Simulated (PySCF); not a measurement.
A structure optimised at B3LYP-D3(BJ)/def2-SVP, used in a PySCF frequency run:

```xyz
12

C      2.1322    -0.0670    -0.0481
C      0.7345    -0.6542    -0.0726
O      0.0761    -0.5936     1.2112
Si    -1.3008     0.3028     0.7829
C     -0.2913     0.1778    -0.8969
O     -0.2557     0.5074    -2.0453
H      2.5668    -0.1020    -1.0590
H      2.1077     0.9811     0.2891
H      2.7749    -0.6374     0.6391
H      0.7548    -1.6981    -0.4414
H     -2.5851    -0.4430     0.9053
H     -1.4235     1.6115     1.4845
```

Write its SMILES and formula.

C[C@H]1O[SiH2]C1=O, C3H6O2Si

What are its rotational constants (standard atomic weights)?

3.8674, 2.9757, 1.8609 GHz
